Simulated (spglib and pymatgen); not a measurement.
Space group Pnma (No. 62); a = 7.1168 Å, b = 5.5083 Å, c = 9.7744 Å, α = β = γ = 90.00°

| atom | site | symmetry | x | y | z |
|---|---|---|---|---|---|
| Na | 4c | .m. | 0.1746 | 0.2500 | 0.4289 |
| Sr | 4c | .m. | 0.0091 | 0.7500 | 0.1985 |
| P | 4c | .m. | 0.2304 | 0.2500 | 0.0791 |
| O | 8d | 1 | 0.3035 | 0.0183 | 0.1524 |
| O | 4c | .m. | 0.0116 | 0.2500 | 0.0776 |
| O | 4c | .m. | 0.1949 | 0.7500 | 0.4283 |

Q: Do the factor-group analysis of the Γ-point phonons.

A: Point group mmm, 28 atoms in the primitive cell, 84 modes. Γ = 13Ag + 8B1g + 13B2g + 8B3g + 8Au + 13B1u + 8B2u + 13B3u. Acoustic: B1u + B2u + B3u. IR active: 12B1u + 7B2u + 12B3u. Raman active: 13Ag + 8B1g + 13B2g + 8B3g. Silent: 8Au. (Labels as in phonopy's character tables, standard setting.)

Coordinates from mp-1210115 of the Materials Project (computed, not measured). (spglib and pymatgen; tolerance 0.01 Å.)
